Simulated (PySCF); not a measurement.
Gas-phase reaction: 2 Se(CH3)2 = CSe2 + 4 H2 + C3H4 (allene)

Energies from PySCF, thermal terms from the rigid-rotor harmonic-oscillator model, ideal gas at 1 bar. † marks an energy on the PBE0/def2-TZVP geometry and frequencies; other levels use their own. MP2 and CCSD(T) freeze the core. 6-31G* has spherical d functions here. All species are closed-shell singlets. Se: all electrons, no relativistic terms. MP2 isn't extrapolated to the basis-set limit. CCSD(T) isn't extrapolated to the basis-set limit.

| level | ΔH°(298 K), kJ |
|---|---|
| CCSD(T)/def2-SVP† | 409 |
| CCSD(T)/def2-TZVPP† | ___ |
| HF/6-31G* | 507 |
| HF/def2-TZVP† | 476 |
| M06-2X/def2-TZVP† | 435 |
| MP2/def2-SVP† | ___ |
| MP2/def2-TZVPP† | ___ |
| PBE/def2-SVP | 419 |
| PBE0/def2-QZVP† | 474 |
| PBE0/def2-TZVP | ___ |
| LDA/def2-TZVP† | 508 |

Task: What belongs in the gaps?

Result: 
- CCSD(T)/def2-TZVPP†, ΔH°(298 K), kJ: 432
- MP2/def2-SVP†, ΔH°(298 K), kJ: 399
- MP2/def2-TZVPP†, ΔH°(298 K), kJ: 415
- PBE0/def2-TZVP, ΔH°(298 K), kJ: 469
